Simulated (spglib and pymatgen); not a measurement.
**Lu₃Al₂ in P4₂/mnm**

Space group P4₂/mnm (No. 136); a = 7.9971 Å, b = 7.9971 Å, c = 7.4328 Å, α = 90.00°, β = 90.00°, γ = 90.00°

```json
[
 {"atom": "Lu", "site": "4d", "symmetry": "-4..", "x": "0.0000", "y": "0.5000", "z": "0.2500"},
 {"atom": "Lu", "site": "4f", "symmetry": "m.2m", "x": "0.1517", "y": "0.1517", "z": "0.0000"},
 {"atom": "Lu", "site": "4g", "symmetry": "m.2m", "x": "0.2021", "y": "0.2021", "z": "0.5000"},
 {"atom": "Al", "site": "8j", "symmetry": "..m", "x": "0.3808", "y": "0.3808", "z": "0.1990"}
]
```

In the conventional cell, repeated periodically, the Lu atom at (0.2021, 0.2021, 0.5000) of the first cell is removed; no atom relaxes.

**Question.** Give the symmetry of the changed crystal and its independent sites.

**Answer.** Orthorhombic, point group mm2 (order 4, from 16), Pearson symbol oS38. (No energy is implied.) Sites in one of the equivalent settings:

Space group Amm2 (No. 38); a = 7.433 Å, b = 11.310 Å, c = 11.310 Å, α = 90.00°, β = 90.00°, γ = 90.00°

```
atom  site  symmetry       x       y       z
----  ----  --------  ------  ------  ------
Lu      8f         1  0.2500  0.2500  0.2500
Lu      2a       mm2  0.0000  0.0000  0.8483
Lu      2a       mm2  0.0000  0.0000  0.1517
Lu      4e       m..  0.5000  0.1517  0.5000
Lu      4d       m..  0.0000  0.2979  0.0000
Lu      2b       mm2  0.5000  0.5000  0.2979
Al      4c       .m.  0.1990  0.0000  0.6192
Al      4c       .m.  0.1990  0.0000  0.3808
Al      8f         1  0.3010  0.1192  0.0000
```

Structure: Materials Project mp-16508, relaxed with DFT. Analysis: spglib and pymatgen, 0.01 Å.
